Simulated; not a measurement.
A geometry optimisation was started from the structure below. ReO3Cl, start shape: square pyramidal with the centre at the apex.

```xyz
5

Re     0.0000     0.1105     0.7489
O      1.8694     0.1105    -0.1228
O      0.0000     1.9798    -0.1228
O     -1.8694     0.1105    -0.1228
Cl     0.0000    -2.3112    -0.3804
```
Charge 0, spin multiplicity 1.

### Question
Describe the outcome of relaxing it with PBE-D3(BJ)/def2-TZVP with def2 ECPs, restricted.

### Answer
After 13 energy evaluations the energy has fallen by 246.5 kcal/mol and the intended bonds are there, in a shape that is tetrahedral. The end point (C3v): minimum.

Final geometry:
Bonds (Å): Re1–O2 1.715, Re1–O3 1.715, Re1–O4 1.715, Re1–Cl5 2.243; angles (°): O2–Re1–O3 109.0, O2–Re1–O4 109.0, O2–Re1–Cl5 110.0, O3–Re1–O4 109.0, O3–Re1–Cl5 110.0, O4–Re1–Cl5 110.0.

Spin–orbit coupling is left out, which matters for heavy atoms. Bonds are judged by distance (1.2 times the sum of covalent radii, 1.32 for bridging hydrogen, 1.5 where pieces are held stiffly; atoms across a flat four-ring of two O, N, S or halogen bridges, and doubly bridged s-block atoms, are not joined).
